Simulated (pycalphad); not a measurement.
An equivalent pycalphad script:

```python
from pycalphad import Database, equilibrium, calculate, variables as v
import numpy as np
db = Database('COST507.tdb')
comps = ['AL', 'SN', 'VA']
phases = ['BCT_A5', 'FCC_A1', 'LIQUID']
eq = equilibrium(db, comps, phases, {v.X('SN'): 0.0301, v.T: np.arange(1100, 349, -20), v.P: 101325, v.N: 1}, output=['HM', 'SM'])
```

All values are pycalphad results on the COST 507 light-alloy database (1999) (1 atm), not direct measurements. The database dates from 1999; later assessments differ in places, in temperatures and in the compounds included. Phase fractions are per mole of atoms.

Results at three of the temperatures:

```
T = 1040.00 K, P = 101325 Pa, N = 1 mol of atoms
G = -47311 J/mol, H = 32739 J/mol, S = 76.97 J/(mol K)  (SER reference)
chemical potentials (J/mol): Al -45886, Sn -93200
phase             fraction      x(Al)      x(Sn)
LIQUID              1.0000     0.9699     0.0301
```

```
T = 900.00 K, P = 101325 Pa, N = 1 mol of atoms
G = -36910 J/mol, H = 22373 J/mol, S = 65.87 J/(mol K)  (SER reference)
chemical potentials (J/mol): Al -35873, Sn -70325
phase             fraction      x(Al)      x(Sn)
FCC_A1              0.5507     0.9985     0.0015
LIQUID              0.4493     0.9349     0.0651
```

```
T = 440.00 K, P = 101325 Pa, N = 1 mol of atoms
G = -13492 J/mol, H = 3612 J/mol, S = 38.87 J/(mol K)  (SER reference)
chemical potentials (J/mol): Al -13186, Sn -23350
phase             fraction      x(Al)      x(Sn)
FCC_A1              0.9698     1.0000   7.04e-06
BCT_A5              0.0302     0.0043     0.9957
```

Changes of the phase set, refined by bisection:

```tsv
T (°C)	phases above	phases below
642.7	LIQUID	FCC_A1 + LIQUID
229.2	FCC_A1 + LIQUID	BCT_A5 + FCC_A1
```

FCC_A1 is fcc; BCT_A5 is bct (Sn).
